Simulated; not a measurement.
# 1T-CaClI monolayer in a perpendicular field, part 3 of 3

Aim: how the 1T-CaClI monolayer screens a field along its normal, and what the field does to its bands. A positive field points along +c.

Plane-wave DFT, PBE-D3(BJ), built-in PAW (the session's first sound run).

So far, gap on the k-mesh (eV): step 2 (relaxing the slab) 3.88; step 5 (band structure, smearing width 0.02585 eV, field -0.1 V/Å) 3.85; step 6 (band structure, smearing width 0.02585 eV, field 0.2 V/Å) 3.95; step 7 (band structure, smearing width 0.02585 eV, field -0.2 V/Å) 3.81; step 8 (band structure, smearing width 0.02585 eV, field 0.35 V/Å) 4.00.

## 9. Response, atoms held

This step: plane-wave DFT, PBE-D3(BJ), built-in PAW; response to a field along the normal, atoms held.

The dipoles give the slope, and the difference of two potentials shows where the field is screened.

Numbers from this step:

```yaml
equivalent_conductor_thickness_p_eps_0ae: 4.421 Å
distance_between_the_outer_atoms: 3.198 Å
```

Table of dipole of the cell by applied field:

| applied field (V/Å) | dipole of the cell (e·Å) |
| --- | --- |
| -0.200 | -0.0394 |
| -0.100 | -0.00109 |
| 0.000 | 0.0372 |
| 0.100 | 0.0755 |
| 0.200 | 0.114 |
| 0.350 | 0.171 |

Local field over the applied field, running mean. From the potentials at -0.1 and 0.1 V/Å; running mean over 2.5 Å. The local field over applied field by z:

z (Å), local field over applied field and a bar from the least value:
```
      4.5      0.999 ##############################
      5.0      0.996 ##############################
      5.5      0.988 ##############################
      6.0      0.964 #############################
      6.5      0.904 ###########################
      7.0      0.788 ######################
      7.5      0.630 #################
      8.0      0.456 ##########
      8.5      0.296 #####
      9.0      0.191 #
      9.5      0.168 
     10.0      0.195 #
     10.5      0.233 ##
     11.0      0.268 ####
     11.5      0.299 #####
     12.0      0.345 ######
     12.5      0.434 ##########
     13.0      0.563 ##############
     13.5      0.706 ###################
     14.0      0.840 ########################
     14.5      0.932 ############################
     15.0      0.976 #############################
     15.5      0.992 ##############################
     16.0      0.998 ##############################
     16.5      0.999 ##############################
     17.0      1.000 ##############################
```

Electrons, planar mean, per unit field. Induced electron density against z:

z (Å), induced electron density (e/Å³ per V/Å) and a bar from the least value:
```
      4.5    0.00000 ##############
      5.0    0.00002 ##############
      5.5    0.00005 ###############
      6.0    0.00017 ###############
      6.5    0.00048 #################
      7.0    0.00128 ####################
      7.5    0.00272 ###########################
      8.0    0.00339 ##############################
      8.5    0.00156 #####################
      9.0    0.00063 #################
      9.5   -0.00032 #############
     10.0   -0.00174 ######
     10.5   -0.00101 ##########
     11.0    0.00039 ################
     11.5    0.00070 ##################
     12.0   -0.00015 ##############
     12.5   -0.00146 ########
     13.0   -0.00308 
     13.5   -0.00220 ####
     14.0   -0.00092 ##########
     14.5   -0.00032 #############
     15.0   -0.00010 ##############
     15.5   -0.00003 ##############
     16.0   -0.00001 ##############
     16.5    0.00000 ##############
     17.0    0.00000 ##############
```

The smaller of the gaps on the path and on the k-mesh, counted as 0 under 0.03 eV; in a wide-gap layer a fall can come from a state in the tilted vacuum. The gap by applied field:

| applied field (V/Å) | gap (eV) |
| --- | --- |
| -0.200 | 3.81 |
| -0.100 | 3.85 |
| 0.000 | 3.88 |
| 0.100 | 3.91 |
| 0.200 | 3.95 |
| 0.350 | 4.00 |

By hand: between -0.1 and 0.1 V/Å the dipole changes by 0.07659 e·Å, a slope of 0.3829 e·Å²/V. A perfect conductor of thickness t has p = ε₀AEt, so t = 180.95 × 0.3829 / 15.675 = 4.42 Å (e/ε₀ = 180.95 V·Å, A in Å²).

The induced dipole is that of a conductor 4.42 Å thick.

## 10. With spin-orbit coupling

This step: plane-wave DFT, PBE, fully relativistic PAW with spin-orbit coupling.

Heavy atoms split their bands by spin-orbit coupling, so this run uses fully relativistic files and two-component states.

Contents of input.yaml:

```yaml
crystal:
  lattice:
    - [4.2544411465, 0.0, 0.0]
    - [-2.1272205733, 3.6844541118, 0.0]
    - [0.0, 0.0, 21.197513552]
  atoms:
    - { symbol: I, position: [0.6666666667, 0.3333333333, 0.4245780986] }
    - { symbol: Ca, position: [0.0, 0.0, 0.5139063483] }
    - { symbol: Cl, position: [0.3333333333, 0.6666666667, 0.5754219014] }
kpoints:
  mp_grid: { grid: [12, 12, 1] }
  band_path: { path: [[0, 0, 0], [0.12, 0, 0]], npoints: 24 }
hamiltonian:
  xc: pbe
  pseudopotentials: { kind: paw_fr }
magnetization:
  noncollinear: true
  spin_orbit: true
scf:
  occupations: { method: fermi_dirac, width: 0.02585 }
  convergence: { dr2_threshold: 1.0e-09 }
efield:
  axis: 3
  dipole_correction: true
  ramp_position: 0.97
  ramp_width: 0.06
  amplitude: 0
output:
  write_potential: true
  write_density: true
  volumetric_format: npy
```

Command:

```sh
$ dft run input.yaml --threads 2 --pin off --max-ram 3072MiB --backend cpu --events-out ev --progress --plain --runs-dir out
```

Numbers of over 12 decimals in the logs are rounded to 6 here.

Output:

```text
[...]
non-collinear run that drives no moment, with spin-orbit: no starting moment large enough to seed its density (crystal.atoms[].spin), no starting occupations that ask for one, no magnetisation constraint and no magnetic field, so the semilocal B_xc is pinned to zero
Crystal: 3 atoms, lattice volume = 332.277 Å³
Basis set: ecut = 420 eV, 6449 PW (Γ)
Bands: 42, of which v1, the nominal top of the filled ones, is band 34 counted from 1 (33 counted from 0)
Symmetry: 6 space group operations + 6 with time reversal
[...]
k-points: 19 of 144 (time reversal used)
Projection manifold: j_resolved (fully-relativistic pseudo-atomic orbitals)
[...]
SCF iter   1: F=—  HF=-10418.521506 eV  |F-HF|=—  |Δ(HF+E_count)|=         —  Δρ=1.14e-2  dr2=8.47e-1  dr2_m=0.00e0 (ungated)  ethr=2.49e-3  |M|=0.00e0 ∫|m|=0.00e0 μB  |m|>n=0.0e0 m-floor=0.0e0 τ_xc=0.0e0  β_m=0.30  p=-0.000 e·Å  D=-5.39e-7 V/Å  ΔV_dip=0.00 eV  dr2_dipole=4.71e-4  V_vac-E_F(+/−)=5.39/5.39 eV  ⟨swp⟩=1.0  Hψ=6454  notcnv=0
[...]
spin=Noncollinear: Resta preconditioning applied to the charge; magnetization (m_x, m_y, m_z) channels mix plain (no charge-response kernel on spin).
SCF iter   2: F=—  HF=-10418.366155 eV  |F-HF|=—  |Δ(HF+E_count)|=   1.55e-1  Δρ=6.89e-3  dr2=2.76e-1  dr2_m=0.00e0 (ungated)  ethr=2.49e-3  |M|=0.00e0 ∫|m|=0.00e0 μB  |m|>n=0.0e0 m-floor=0.0e0 τ_xc=0.0e0  β_m=0.49  p=-0.006 e·Å  D=-3.13e-3 V/Å  ΔV_dip=0.07 eV  dr2_dipole=1.10e-3  V_vac-E_F(+/−)=5.03/4.97 eV  ⟨swp⟩=2.7  Hψ=1205  notcnv=0
[...]
SCF iter  10: F=-10418.353318 eV  HF=-10418.353318 eV  |F-HF|=2.51e-10  |Δ(HF+E_count)|=   6.78e-9  Δρ=2.49e-7  dr2=2.73e-10  dr2_m=0.00e0 (ungated)  ethr=2.94e-12  |M|=0.00e0 ∫|m|=0.00e0 μB  |m|>n=0.0e0 m-floor=0.0e0 τ_xc=0.0e0  p=0.036 e·Å  D=1.97e-2 V/Å  ΔV_dip=-0.42 eV  dr2_dipole=2.00e-13  V_vac-E_F(+/−)=4.10/4.52 eV  ⟨swp⟩=15.3  Hψ=3822  notcnv=0
SCF 1 converged in 10 iterations: F = -10418.353318 eV  dr2 = 2.73e-10
[...]
SCF converged after 10 iterations
Magnetization: |M| = 0.0000 μB,  M = (+0.0000, +0.0000, +0.0000) μB
Absolute magnetization: 0.0000 μB (∫|m|)
  site 0: m = (+0.0000, +0.0000, +0.0000) μB, |m| = 0.0000 μB  (R = 1.28 Å)
  site 1: m = (+0.0000, +0.0000, +0.0000) μB, |m| = 0.0000 μB  (R = 1.15 Å)
  site 2: m = (+0.0000, +0.0000, +0.0000) μB, |m| = 0.0000 μB  (R = 1.15 Å)
Free energy (F): -10418.353318 eV
[...]
Internal energy: -10418.353318 eV  (E = F + TS)
E sigma→0 (E₀):  -10418.353318 eV
Fermi energy:    -1.190402 eV
Dipole field:    D = 0.019729 V/Å  (p = 0.036227 e·Å, saw-weighted, corrected)
Work function:   Φ+ = 4.1000 eV   Φ− = 4.5182 eV
[...]
--- Band table (eV; the first three rows and the last of 19) ---
  k-point 0: bands = [... 30 lower, -3.4662, -3.4662, -2.9490, -2.9490, 1.1042, 1.1042, 1.3669, 1.3669, ... 4 higher]
  k-point 1: bands = [... 30 lower, -3.5875, -3.5357, -3.0702, -3.0659, 1.1759, 1.1845, 1.3402, 1.3531, ... 4 higher]
  k-point 2: bands = [... 30 lower, -3.9104, -3.7401, -3.2877, -3.2652, 1.0682, 1.0784, 1.5536, 1.5699, ... 4 higher]
  k-point 18: bands = [... 30 lower, -4.5226, -4.5098, -4.1083, -4.1044, 1.5036, 1.5177, 1.6777, 1.6841, ... 4 higher]
```

Run time: 2.5 min. Hardware: 2 threads of Arm Neoverse N1, shared host; peak memory 1.3 GiB.

This step gave:

```yaml
gap_on_the_k_mesh: 3.555 eV
dipole_along_the_normal: 0.03623 e·Å
gap_along_the_path: 4.053 eV
smallest_direct_gap_along_the_path: 4.053 eV
step_between_the_vacuum_levels: -0.4182 eV
ionisation_energy_upper_face: 5.859 eV
electron_affinity_upper_face: 2.303 eV
ionisation_energy_lower_face: 6.277 eV
gap_the_smaller_of_path_and_mesh: 3.555 eV
```

Electronic bands along the path, in eV, zero at the Fermi level of the run, which the smearing sets inside the gap:

| point | band 31 | band 32 | band 33 | band 34 | band 35 | band 36 | band 37 | band 38 |
| --- | --- | --- | --- | --- | --- | --- | --- | --- |
| Γ | -2.28 | -2.28 | -1.76 | -1.76 | 2.29 | 2.29 | 2.56 | 2.56 |
| halfway | -2.34 | -2.31 | -1.83 | -1.82 | 2.34 | 2.36 | 2.52 | 2.53 |
| end | -2.52 | -2.42 | -1.98 | -1.97 | 2.34 | 2.35 | 2.61 | 2.64 |

The gap is 3.56 eV, with the valence edge 5.86 eV and the conduction edge 2.30 eV under the upper vacuum level.

## 11. Spin splitting near the zone centre, field 0

This step: plane-wave DFT, PBE, fully relativistic PAW with spin-orbit coupling; spin splitting near the zone centre.

Levels that meet at the zone centre are followed outwards; a split that grows in proportion to k gives the Rashba parameter as ΔE/2k.

Numbers from this step:

```yaml
largest_split_over_2k_that_stays_linear_in_k: 0.1334 eV Å
```

Groups of levels that meet at the zone centre and whose split, tested at two k, grows in proportion to k or stays under 1 meV; groups that fail this test are left out. Spin splitting, by row:

| level at the first point (eV from the Fermi level) | states | split at k = 0.034 1/A (eV) | split over 2k (eV Å) |
| --- | --- | --- | --- |
| -2.276 | 2 | 0.009 | 0.1319 |
| -1.759 | 2 | 1.00e-4 | 0 |
| 2.295 | 2 | 0.0091 | 0.1334 |

## 12. With spin-orbit coupling, field 0.2 V/Å

This step: plane-wave DFT, PBE, fully relativistic PAW with spin-orbit coupling.

The same in a field along the normal.

Edit input.yaml of step 10 so:

```diff
@@ -26,3 +26,3 @@
   ramp_width: 0.06
-  amplitude: 0
+  amplitude: 0.2
 output:
```

Output:

```text
[...]
Crystal: 3 atoms, lattice volume = 332.277 Å³
Basis set: ecut = 420 eV, 6449 PW (Γ)
Bands: 42, of which v1, the nominal top of the filled ones, is band 34 counted from 1 (33 counted from 0)
Symmetry: 6 space group operations + 6 with time reversal
[...]
k-points: 19 of 144 (time reversal used)
[...]
k-point 1: bands = [... 30 lower, -3.6836, -3.6258, -3.1651, -3.1602, 1.1792, 1.1812, 1.3497, 1.3676, ... 4 higher]
  k-point 2: bands = [... 30 lower, -4.0096, -3.8246, -3.3840, -3.3593, 1.0389, 1.0491, 1.5808, 1.5820, ... 4 higher]
  k-point 18: bands = [... 30 lower, -4.6138, -4.5932, -4.2088, -4.2061, 1.4762, 1.4903, 1.6641, 1.6713, ... 4 higher]
[key lines of the parts left out:]
SCF converged after 10 iterations
Magnetization: |M| = 0.0000 μB,  M = (+0.0000, +0.0000, +0.0000) μB
Free energy (F): -10418.368235 eV
Fermi energy:    -1.252288 eV
Dipole field:    D = 0.061515 V/Å  (p = 0.112958 e·Å, saw-weighted, corrected)
```

It took 2.3 min on 2 threads; peak memory 1.3 GiB; 4.4 min of CPU time.

Numbers from this step:

```
gap on the k-mesh                  : 3.620 eV
dipole along the normal            : 0.1130 e·Å
gap along the path                 : 4.168 eV
smallest direct gap along the path : 4.181 eV
gap, the smaller of path and mesh  : 3.620 eV
```

The dipole is 0.113 e·Å, and the gap 3.620 eV.

## 13. Spin splitting near the zone centre, field 0.2 V/Å

This step: plane-wave DFT, PBE, fully relativistic PAW with spin-orbit coupling; spin splitting near the zone centre.

Numbers from this step:

* largest split over 2k that stays linear in k: 0.151 eV Å

## 14. A changed input: basis.xc_grid = 2

This step: plane-wave DFT, PBE-D3(BJ), built-in PAW.

A run with a changed input: it repeats the earlier run at 0.1 V/Å with basis.xc_grid to 2.

input.yaml, the sections that differ from step 12:

```yaml
kpoints:
  mp_grid: { grid: [12, 12, 1] }
  band_path:
    path: [[0, 0, 0], [0.5, 0, 0], [0.33333333, 0.33333333, 0], [0, 0, 0]]
    npoints: 16
hamiltonian:
  xc: pbe
  dispersion: d3bj
scf:
  occupations: { method: fermi_dirac, width: 0.02585 }
  convergence: { dr2_threshold: 1.0e-10 }
efield:
  axis: 3
  dipole_correction: true
  ramp_position: 0.97
  ramp_width: 0.06
  amplitude: 0.1
basis:
  xc_grid: 2
# crystal, output: as in step 12
# magnetization: removed
```

Output:

```text
[...]
Crystal: 3 atoms, lattice volume = 332.277 Å³
Basis set: ecut = 420 eV, 6449 PW (Γ), exchange–correlation on 60×60×288 points (8 copies of the dense FFT grid, shifted against one another)
Bands: 21, of which v1, the nominal top of the filled ones, is band 17 counted from 1 (16 counted from 0)
Symmetry: 6 space group operations
[...]
k-points: 19 of 144 (time reversal used)
[...]
SCF iter  11: F=-10415.829824 eV  HF=-10415.829824 eV  |F-HF|=2.00e-11  |Δ(HF+E_count)|=  3.46e-10  Δρ=6.38e-8  dr2=1.90e-11  ethr=1.00e-12  p=0.075 e·Å  D=4.11e-2 V/Å  ΔV_dip=-0.87 eV  dr2_dipole=7.08e-17  V_vac-E_F(+/−)=4.99/3.94 eV  ⟨swp⟩=4.6  Hψ=1366  notcnv=0
SCF 1 converged in 11 iterations: F = -10415.829824 eV  dr2 = 1.90e-11
[...]
SCF converged after 11 iterations
Free energy (F): -10415.829824 eV
[...]
Internal energy: -10415.829824 eV  (E = F + TS)
E sigma→0 (E₀):  -10415.829824 eV
Fermi energy:    -1.371961 eV
Dipole field:    D = 0.041111 V/Å  (p = 0.075492 e·Å, saw-weighted, corrected)
Work function:   not extracted (applied field tilts the vacuum); planar V_es + V_field profile in the machine report
[...]
--- Band table (eV; the first three rows and the last of 19) ---
  k-point 0: bands = [... 13 lower, -5.7697, -4.3781, -3.3240, -3.3240, 1.1241, 1.3505, 1.3505, 1.4935]
  k-point 1: bands = [... 13 lower, -5.7721, -4.3534, -3.5171, -3.3682, 1.1836, 1.3520, 1.4252, 1.6021]
  k-point 2: bands = [... 13 lower, -5.7788, -4.3338, -3.9450, -3.4822, 1.0572, 1.5843, 1.6211, 1.7976]
  k-point 18: bands = [... 13 lower, -5.7885, -4.7949, -4.7698, -4.2936, 1.4973, 1.6713, 1.9443, 2.5809]
```

Elapsed: 32 s, on 2 threads; peak memory 0.53 GiB.

This step gave:

```yaml
gap_on_the_k_mesh: 3.914 eV
dipole_along_the_normal: 0.07549 e·Å
gap_along_the_path: 3.914 eV
smallest_direct_gap_along_the_path: 4.448 eV
gap_the_smaller_of_path_and_mesh: 3.914 eV
```

The electronic bands at the labelled points (eV, zero at the Fermi level of the run, which the smearing sets inside the gap):

| point | band 14 | band 15 | band 16 | band 17 | band 18 | band 19 | band 20 | band 21 |
| --- | --- | --- | --- | --- | --- | --- | --- | --- |
| Γ | -4.40 | -3.01 | -1.95 | -1.95 | 2.50 | 2.72 | 2.72 | 2.87 |
| halfway | -4.42 | -3.18 | -2.83 | -2.25 | 2.26 | 3.10 | 3.25 | 3.45 |
| M | -4.44 | -3.74 | -2.92 | -2.50 | 1.96 | 3.56 | 3.77 | 4.16 |
| halfway | -4.45 | -3.66 | -2.95 | -2.86 | 2.35 | 3.32 | 3.57 | 3.97 |
| K | -4.42 | -3.42 | -3.40 | -2.92 | 2.87 | 3.04 | 3.32 | 3.95 |
| halfway | -4.46 | -3.29 | -2.84 | -2.47 | 2.48 | 2.85 | 3.43 | 3.62 |
| Γ | -4.40 | -3.01 | -1.95 | -1.95 | 2.50 | 2.72 | 2.72 | 2.87 |

| quantity | this run | earlier run | difference |
| --- | --- | --- | --- |
| dipole along the normal (e·Å) | 0.07549 | 0.07549 | -2.7e-6 |
| gap along the path (eV) | 3.914 | 3.914 | -8.0e-6 |
| smallest direct gap along the path (eV) | 4.448 | 4.448 | -1.8e-4 |
| gap on the k-mesh (eV) | 3.914 | 3.914 | -8.7e-6 |

Nothing in the table moves by 0.01 in its unit (for the dipole 0.5 % and 5e-5 e·Å).

## 15. Varying the input

An input spoilt on purpose, to show how the run answers: it repeats the earlier run at 0.1 V/Å with efield.amplitude from 0.1 to 0 and efield.dipole_correction from true to false, and scf.max_iter set to 60.

Edit input.yaml of step 14 so:

```diff
@@ -20,8 +20,9 @@
   convergence: { dr2_threshold: 1.0e-10 }
+  max_iter: 60
 efield:
   axis: 3
-  dipole_correction: true
+  dipole_correction: false
   ramp_position: 0.97
   ramp_width: 0.06
-  amplitude: 0.1
+  amplitude: 0
 output:
@@ -30,3 +31 @@
   volumetric_format: npy
-basis:
-  xc_grid: 2
```

Output:

```text
Error: invalid value for `efield.amplitude`: is zero with dipole_correction: false — the section would apply nothing; set a non-zero amplitude, enable dipole_correction, or remove the block
```

The job ended after 0.03 s (2 threads; peak memory 0.07 GiB).

The run ended with an error.

The program's message: “Error: invalid value for `efield.amplitude`: is zero with dipole_correction: false — the section would apply nothing; set a non-zero amplitude, enable dipole_correction, or remove the block”

The fault put into the input: a field block that applies nothing.

## 16. Summary of results

| Property | Result |
| --- | --- |
| gap without field | 3.88 eV |
| ionisation energy, upper face | 6.18 eV |
| electron affinity, upper face | 2.30 eV |
| step between the vacuum levels | -0.429 eV |
| equivalent conductor thickness, atoms held | 4.42 Å |
| largest split over 2k that stays linear in k at 0 V/Å | 0.133 eV Å |
| largest split over 2k that stays linear in k at 0.2 V/Å | 0.151 eV Å |

What this shows: The induced dipole equals that of a perfect conductor 4.42 Å thick, while the outer atoms lie 3.20 Å apart; an out-of-plane ε follows only once a thickness t is chosen, by 1 − 1/ε = 4.42 Å / t. The two faces differ: the vacuum level above lies 0.43 eV lower than the one below. The gap goes from 3.88 eV to 4.00 eV at 0.35 V/Å. With the field reversed the gap is 3.81 eV at -0.2 V/Å. Semilocal functionals give gaps that are too small, and excitons are not included. The field series itself is without spin-orbit coupling.

[Logs are printed without paths, hosts, clocks, repeated set-up lines and the standing remarks that a program may print on its own settings, such as how far it seeks lower states.]

[Hosts, paths, dates, database ids (printed as entryN), source tags and the programs' standing remarks are cut or masked in the printed files.]

[Maps of the electrostatic potential energy from the program leave out the sawtooth potential of an applied field or a dipole correction, so their vacuum need not be flat; planar profiles and work functions include it.]
